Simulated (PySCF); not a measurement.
Gas-phase reaction: Ga2H6 + 3 I2 ⇌ 2 GaI3 + 6 H

Computed with PySCF and rigid-rotor harmonic-oscillator thermochemistry at 1 bar. † marks an energy on the PBE0/def2-TZVP geometry and frequencies; other levels use their own. MP2 and CCSD(T) freeze the core. Open shells (unrestricted): H (multiplicity 2); the rest are closed-shell singlets. I: scalar-relativistic def2 core potential, no spin-orbit coupling. Ga: all electrons, no relativistic terms. Ga2H6: computed as isolated molecules; such fragments, hydroxides, amides, oligomers or adducts are transient or little studied in the gas. MP2 isn't extrapolated to the basis-set limit; its ΔH°(298 K) is 432.6 kJ in def2-SVP and 501.8 kJ in def2-TZVPP. CCSD(T) isn't extrapolated to the basis-set limit; its ΔH°(298 K) is 551.4 kJ in def2-SVP and 628.8 kJ in def2-TZVPP. The harmonic model lacks anharmonicity and excited electronic states, which grow with temperature; levels with a mode under 35 cm⁻¹ are left out. Soft modes under 120 cm⁻¹ make the harmonic entropy rough for GaI3.

```
level                ΔE electronic, kJ  ΔH°(298 K), kJ  ΔS°(298 K), J/K  ΔG°(1400 K), kJ
-------------------  -----------------  --------------  ---------------  ---------------
BLYP/def2-TZVP†                    790             715              382              117
CCSD(T)/def2-SVP†                  626             551              382              -46
CCSD(T)/def2-TZVPP†                704             629              382               31
HF/def2-TZVP†                      379             304              382             -293
MP2/def2-SVP†                      508             433              382             -165
PBE/def2-SVP                       688             617              382               21
PBE/def2-TZVP†                     723             648              382               50
PBE0/def2-SVP†                     658             583              382              -14
r2SCAN/def2-TZVP†                  716             641              382               44
ωB97M-V/def2-TZVP†                 740             665              382               68
ωB97X-V/def2-TZVP†                 733             658              382               61
```
ΔH° is lowest at HF/def2-TZVP† and highest at BLYP/def2-TZVP†. No reference value is set beside these.
